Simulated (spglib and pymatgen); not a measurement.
HoCuPb in P6₃mc

Space group P6₃mc (No. 186); a = 4.5586 Å, b = 4.5586 Å, c = 7.3391 Å, α = 90.00°, β = 90.00°, γ = 120.00°

| atom | site | symmetry | x | y | z |
|---|---|---|---|---|---|
| Ho | 2a | 3m. | 0.0000 | 0.0000 | 0.4840 |
| Cu | 2b | 3m. | 0.6667 | 0.3333 | 0.3160 |
| Pb | 2b | 3m. | 0.3333 | 0.6667 | 0.2145 |

Question: Decompose the zone-centre vibrations into irreducible representations and say which are IR or Raman active.

Answer: Point group 6mm, 6 atoms in the primitive cell, 18 modes. Γ = 3A1 + 3B1 + 3E1 + 3E2. Acoustic: A1 + E1. IR active: 2A1 + 2E1. Raman active: 2A1 + 2E1 + 3E2. Silent: 3B1. (Labels as in phonopy's character tables, standard setting.)

Structure: Materials Project mp-16750, relaxed with DFT. By spglib and pymatgen, symprec 0.01 Å.
